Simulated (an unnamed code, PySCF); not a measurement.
Gas-phase reaction (SMILES): [SiH3]CC=C(Cl)Cl [3,3-dichloroprop-2-enylsilane] + 6 [H][H] (H2) → 3 C (CH4) + 2 Cl (HCl) + [SiH4] (SiH4); energy of full hydrogenation.

Geometries: B3LYP-D3(BJ)/def2-TZVP minima from the unnamed code, one conformer each, not searched for the lowest. Correlated levels leave the core frozen unless marked. No spin-orbit coupling. No relativistic terms. CBS marks a two-point X^-3 extrapolation of the correlation energy; Hartree-Fock from the larger set. Thermal terms are rigid-rotor harmonic-oscillator values from B3LYP-D3(BJ) frequencies (PySCF) at 298.15 K and 1 atm. 1 Eh = 627.5095 kcal/mol.

| species | E, CCSD(T)/CBS(cc-pV(T+d)Z,cc-pV(Q+d)Z) (unnamed code) (Eh) | E, B3LYP-D3(BJ)/def2-TZVPD (unnamed code + dftd3) (Eh) | H - E (Eh) | G - E (Eh) |
|---|---|---|---|---|
| [SiH3]CC=C(Cl)Cl | -1326.35781 | -1327.95291 | 0.08598 | 0.04283 |
| [H][H] (H2) | -1.17450 | -1.17983 | 0.01336 | -0.00144 |
| C (CH4) | -40.45816 | -40.53958 | 0.04840 | 0.02728 |
| Cl (HCl) | -460.37849 | -460.83744 | 0.01000 | -0.01120 |
| [SiH4] (SiH4) | -291.45815 | -291.91976 | 0.03520 | 0.01198 |

**Question.** Work out ΔE and ΔH, ΔG, ΔS and the equilibrium constant at 298.15 K at the first level, then ΔH at the second.

**Answer.** 
1. ΔE = [3×(-40.45816) + 2×(-460.37849) + (-291.45815)] - [(-1326.35781) + 6×(-1.17450)] = -0.18480 Eh = -116.0 kcal/mol at CCSD(T)/CBS(cc-pV(T+d)Z,cc-pV(Q+d)Z).
2. The terms H - E add up to 0.03426 Eh, so ΔH = (-0.18480 + (0.03426))×627.5095 = -94.5 kcal/mol.
3. The terms G - E add up to 0.03723 Eh, so ΔG = -92.6 kcal/mol, and ΔS = (0.03426 - (0.03723))×627509.5/298.15 = -6.3 cal/(mol K).
4. log10 K = -ΔG/(RT ln 10) = 67.9, with RT ln 10 = 1.3642 kcal/mol.
5. At B3LYP-D3(BJ)/def2-TZVPD the same steps give ΔE = -113.9 and ΔH = -92.4 kcal/mol, a shift of +2.1 from the first level.
6. These values are not checked against measurement here, since the tables used lack a sound gas-phase enthalpy of formation for at least one species.
